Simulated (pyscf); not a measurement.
Structures and frequencies: ωB97X-D3(BJ)/def2-SVP in PySCF.

Q: List the bond dissociation enthalpies at 298 K of HO–Zr(OH)(OH)–OH from ωB97M-D3(BJ)/def2-TZVP, from the weakest bond up.

A: H–O to [O–Zr(OH)(OH)–OH]• + H•: 120.6 kcal/mol; O–Zr to OH• + [HO–Zr(OH)–OH]•: 122.8 kcal/mol. Ring and multiple bonds, and those that leave no two simple radicals, are not listed. The radicals are drawn with the spin at the cut bond; how far it spreads was not checked. Other isomers of [HO–Zr(OH)–OH]•, [O–Zr(OH)(OH)–OH]• were not searched in full and may lie lower. Left out: the spin-orbit lowering of OH. Open-shell species with a d-block atom are single-reference here; other states, and whether the spin sits on metal or ligand, were not checked. Elements past Kr carry the def2 core potentials, without spin-orbit coupling.
